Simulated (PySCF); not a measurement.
Gas-phase reaction: 2 CuCl → Cu2 + 2 Cl

Method: PySCF energies plus ideal-gas RRHO corrections (1 bar). The comparison is the NASA 1993 polynomial table, which mixes measured and estimated data. After a fit of one offset per element over all species, the range-separated, M06-2X, PBE0/def2-QZVP and CCSD(T)/def2-TZVPP enthalpies, where run, lie to one side of the table for Cu2 (-17 kJ/mol): a fault of the table's entry, another state or a shared error of the levels is possible; this was not checked at source. † marks an energy on the PBE0/def2-TZVP geometry and frequencies. Open shells (unrestricted): Cl (multiplicity 2); the rest are closed-shell singlets. Spin-orbit splitting is ignored; it lowers the true energy and changes the entropy of Cl. B3LYP is the form with VWN-RPA correlation. Cu: all electrons, no relativistic terms. The table's entry may be an old estimate for CuCl, Cu2 (not checked at source).

r2SCAN/def2-TZVP† gives ΔH°(298 K) = 529.9 kJ.

### Question
What does B3LYP/def2-TZVP† give, and where does the table lie?

### Answer
B3LYP/def2-TZVP†: 486.8 kJ. Table: 545.8 kJ.
